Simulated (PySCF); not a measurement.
Gas-phase reaction: 3 SnCl2 + SnF4 → 2 SnCl3 + 2 SnF2

Computed with PySCF and rigid-rotor harmonic-oscillator thermochemistry at 1 bar. † marks an energy on the PBE0/def2-TZVP geometry and frequencies; other levels use their own. MP2 freezes the core. Open shells (unrestricted): SnCl3 (multiplicity 2); the rest are closed-shell singlets. B3LYP is the form with VWN-RPA correlation. Sn: scalar-relativistic def2 core potential, no spin-orbit coupling. SnCl3: computed as isolated molecules; such fragments, hydroxides, amides, oligomers or adducts are transient or little studied in the gas. MP2 isn't extrapolated to the basis-set limit; its ΔH°(298 K) is 111.2 kJ in def2-SVP and 135.3 kJ in def2-TZVPP. The harmonic model lacks anharmonicity and excited electronic states, which grow with temperature; levels with a mode under 35 cm⁻¹ are left out. Soft modes under 120 cm⁻¹ make the harmonic entropy rough for SnCl2, SnCl3.

```csv
level,"ΔE electronic, kJ","ΔH°(298 K), kJ","ΔS°(298 K), J/K","ΔG°(2500 K), kJ"
B3LYP/def2-TZVP†,103,102,24,36
HF/def2-TZVP†,91,89,24,24
M06-2X/def2-TZVP†,91,89,24,24
MP2/def2-SVP†,113,111,24,46
PBE0/def2-QZVP†,105,103,24,38
PBE0/def2-TZVP,105,103,24,37
r2SCAN/def2-TZVP†,93,92,24,26
LDA/def2-TZVP†,95,94,24,28
ωB97M-V/def2-TZVP†,107,106,24,40
ωB97X-V/def2-TZVP†,112,111,24,45
```
ΔH° is lowest at HF/def2-TZVP† and highest at MP2/def2-SVP†. No reference value is set beside these.
